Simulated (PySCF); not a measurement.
Gas-phase reaction: 2 C3H6 (propylene) + 3 C2H2 (acetylene) → 6 C2H3 (vinyl)

Energies from PySCF, thermal terms from the rigid-rotor harmonic-oscillator model, ideal gas at 1 bar. The comparison is the NASA 1993 polynomial table, which mixes measured and estimated data. † marks an energy on the PBE0/def2-TZVP geometry and frequencies; other levels use their own. 6-31G* has spherical d functions here. Open shells (unrestricted): C2H3 (vinyl) (multiplicity 2); the rest are closed-shell singlets. B3LYP is the form with VWN-RPA correlation. For this reaction the table lies outside the span of B3LYP, M06-2X, PBE0, r2SCAN, ωB97M-V, ωB97X-V in their largest bases here; which side is off was not settled. The table's entry may be an old estimate for C2H3 (vinyl) (not checked at source).

B3LYP/6-31G* gives ΔH°(298 K) = 966.1 kJ.

What does ωB97M-V/def2-TZVP† give, and where does the table lie?

ωB97M-V/def2-TZVP†: 1047.0 kJ. Table: 1074.4 kJ.
